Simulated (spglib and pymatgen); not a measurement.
Space group R-3, hexagonal axes (No. 148); a = b = 5.7481 Å, c = 13.6741 Å, α = β = 90.00°, γ = 120.00°

```json
[
 {"atom": "La", "site": "6c", "symmetry": "3.", "x": "0.0000", "y": "0.0000", "z": "0.2522"},
 {"atom": "Mg", "site": "3b", "symmetry": "-3.", "x": "0.0000", "y": "0.0000", "z": "0.5000"},
 {"atom": "Mo", "site": "3a", "symmetry": "-3.", "x": "0.0000", "y": "0.0000", "z": "0.0000"},
 {"atom": "O", "site": "18f", "symmetry": "1", "x": "0.0002", "y": "0.4132", "z": "0.2513"}
]
```

Task: List the strongest reflections for Cu Kα radiation (λ = 1.54184 Å).

Result: Simulated powder pattern, Cu Kα, λ = 1.54184 Å (kinematic, ideal powder, no thermal factors, no anomalous dispersion; the 30 strongest lines at most, above 1 %, up to 2θ = 90°):

```
2θ (°)  I/Imax (%)                       hkl
------  ----------  ------------------------
18.97           13                (1 0 -1 1)
19.47          6.2                    (0003)
22.09           25                (0 1 -1 2)
31.12           95                (1 1 -2 0)
31.75          100                (1 0 -1 4)
36.70          2.3                (0 2 -2 1)
36.98           11    (1 1 -2 3)+(2 -1 -1 3)
38.49           19                (2 0 -2 2)
39.54          7.8                    (0006)
45.06           56                (0 2 -2 4)
48.86          2.8    (2 1 -3 1)+(3 -1 -2 1)
50.17          1.9                (1 0 -1 7)
50.30          7.4    (1 2 -3 2)+(3 -2 -1 2)
51.15          4.4    (2 -1 -1 6)+(1 1 -2 6)
55.37           27                (3 0 -3 0)
55.77           43    (2 1 -3 4)+(3 -1 -2 4)
56.96           19                (0 1 -1 8)
59.26          1.7     (3 0 -3 3)+(0 3 -3 3)
64.89           15                (2 2 -4 0)
66.34           17                (2 0 -2 8)
69.45          2.0    (4 -1 -3 2)+(3 1 -4 2)
70.16          4.5     (0 3 -3 6)+(3 0 -3 6)
74.05           16    (4 -3 -1 4)+(1 3 -4 4)
75.08           18    (1 2 -3 8)+(3 -2 -1 8)
78.72          2.6    (2 2 -4 6)+(4 -2 -2 6)
80.07          1.9               (0 2 -2 10)
82.48          7.2                (4 0 -4 4)
85.15          3.1                (0 0 0 12)
86.38          2.9    (5 -3 -2 2)+(2 3 -5 2)
88.36          1.7  (2 1 -3 10)+(3 -1 -2 10)
```

Structure: Materials Project mp-1233115, relaxed with DFT. By spglib and pymatgen, symprec 0.01 Å.
